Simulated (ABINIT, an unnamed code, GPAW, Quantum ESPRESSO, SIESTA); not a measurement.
# Code comparison for BeTe (F-43m, 2 atoms in the cell)

Self-consistent single point.

```xyz
2
Lattice="0.0000 2.8150 2.8150 2.8150 0.0000 2.8150 2.8150 2.8150 0.0000" Properties=species:S:1:pos:R:3 pbc="T T T"
Be     0.0000     0.0000     0.0000
Te     1.4075     1.4075     1.4075
```

Shared settings, as the unnamed code writes them: kpoints.mp_grid.grid = 1 1 1; scf.occupations.method = fermi_dirac; scf.occupations.width = 0.01 eV. Potentials and cutoffs stand in the table.

```tsv
code	model	pressure (GPa)	cutoff
SIESTA	GGA PBE, numerical atomic orbitals DZP, PseudoDojo PBE standard norm-conserving potentials (rewritten from UPF to PSML)	62.49	grid 300 Ry
unnamed code	PBE, default PAW files	58.07	default
Quantum ESPRESSO	PBE, SSSP 1.1.2 efficiency (PBE) pseudopotentials	58.29	40 Ry
ABINIT	PBE, norm-conserving pseudopotentials (PseudoDojo nc-sr-05 PBE standard)	58.09	44 Ha
GPAW	PBE, GPAW PAW datasets PBE (gpaw-data 1.0.1)	59.33	800 eV
```

On the unnamed code's run: spin-orbit coupling is off.

The spread over the programs that give each value: pressure within 4.42 GPa.

SIESTA uses small atom-centred bases, whose incompleteness enters pressures, forces and empty levels differently from a plane-wave cutoff. The unnamed code's pressure is given at a fixed set of plane waves, as the other plane-wave codes print theirs. In the pressure, SIESTA (by 4.30) and GPAW (by 1.14) lie more than 1 GPa from the median of the plane-wave programs.

On the base mesh (5 5 5) the same programs gave: the unnamed code pressure 1.16 GPa, gap on the mesh 2.088 eV; Quantum ESPRESSO pressure 1.27 GPa; ABINIT pressure 1.24 GPa; GPAW pressure 1.30 GPa; SIESTA pressure -1.60 GPa.

The values differ from the base mesh's, so the mesh still matters here: the table compares the programs at equal settings.

The starting cell has typed, rounded lattice constants, without a prior relaxation at this level.

Left out of this page: CP2K (on another mesh); Elk and FLEUR (not drawn, or without a comparable value).

Keys are those of the unnamed code.
